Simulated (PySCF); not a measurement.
Gas-phase reaction: SbH3 + C3H6 (propylene) = Sb(CH3)3

Computed with PySCF and rigid-rotor harmonic-oscillator thermochemistry at 1 bar. † marks an energy on the PBE0/def2-TZVP geometry and frequencies; other levels use their own. All species are closed-shell singlets. B3LYP is the form with VWN-RPA correlation. Sb: scalar-relativistic def2 core potential, no spin-orbit coupling.

PBE0/def2-TZVP gives ΔH°(298 K) = -127 kJ.

Question: What do B3LYP/def2-TZVP†, ωB97X-V/def2-TZVP†, BLYP/def2-TZVP† give?

Answer: B3LYP/def2-TZVP†: -101 kJ; ωB97X-V/def2-TZVP†: -132 kJ; BLYP/def2-TZVP†: -91 kJ. For scale, ΔH°(298 K) is -127 kJ at this level, -127 kJ at ωB97M-V/def2-TZVP†, and runs from -156 to -83 kJ over the 16 levels computed († marks an energy on the PBE0/def2-TZVP geometry).
